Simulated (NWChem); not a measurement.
Species: C2H3AlFNO; SMILES [CH3][Al]([F])[N]=C=O

```xyz
9

Al    -0.0383     0.9031    -0.0023
F     -1.5595     1.5741     0.0036
C      1.5506     1.9963    -0.0022
H      2.2272     1.7096    -0.8235
H      2.1149     1.8588     0.9350
H      1.3178     3.0668    -0.1036
N      0.0140    -0.8690    -0.0017
C      0.0092    -2.0703     0.0001
O      0.0135    -3.2380     0.0018
```
Atoms are numbered in this order, from 1.

All runs: NWChem. Pople sets run with spherical d functions. All runs use the structure optimised with PBE0/def2-SVP. Atomic charges in e: unrestrained fits to the electrostatic potential beside Mulliken populations; buried atoms are poorly determined by the fit.

For level B3LYP/def2-SVP:

```
Property      Result
------------  ------
ESP Al1         1.16
Mulliken Al1    0.88
Mulliken F2    -0.39
ESP C3         -0.66
Mulliken C3    -0.35
ESP N7         -0.76
Mulliken N7    -0.23
ESP C8          0.73
Mulliken C8     0.04
```

Question: What are these values for level Hartree-Fock/6-31G*?

Answer: The ESP Al1 is 1.37. The Mulliken Al1 is 1.26, the Mulliken F2 comes out as -0.60 and the ESP C3 comes out as -0.80. The Mulliken C3 is -0.82, the ESP N7 is -0.92 and the Mulliken N7 is -0.70. The ESP C8 comes out as 0.90 and the Mulliken C8 is 0.78.
